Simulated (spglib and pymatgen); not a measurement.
## TmInCu₄ structure problem

Here is the system:

```
TmInCu4
1.0
    0.00000     3.56209     3.56209
    3.56209     0.00000     3.56209
    3.56209     3.56209     0.00000
Tm In Cu
1 1 4
Cartesian
  1.78105   1.78105   1.78105
  0.00000   0.00000   0.00000
  4.45362   2.67057   2.67057
  2.67057   4.45362   2.67057
  2.67057   2.67057   4.45362
  4.45362   4.45362   4.45362
```

Find the space group, the conventional cell and the occupied Wyckoff positions.

Cubic, point group -43m, Pearson symbol cF24; the primitive cell holds 6 atoms. Sites, in one of the equivalent choices of origin:

Space group F-43m (No. 216); a = 7.1242 Å, b = 7.1242 Å, c = 7.1242 Å, α = 90.00°, β = 90.00°, γ = 90.00°

| atom | site | symmetry | x | y | z |
|---|---|---|---|---|---|
| Tm | 4d | -43m | 0.7500 | 0.7500 | 0.7500 |
| In | 4a | -43m | 0.0000 | 0.0000 | 0.0000 |
| Cu | 16e | .3m | 0.3749 | 0.3749 | 0.3749 |

The structure is the DFT-relaxed one (GGA, GGA+U or r2SCAN) of Materials Project entry mp-1024957. (spglib and pymatgen; tolerance 0.01 Å.)
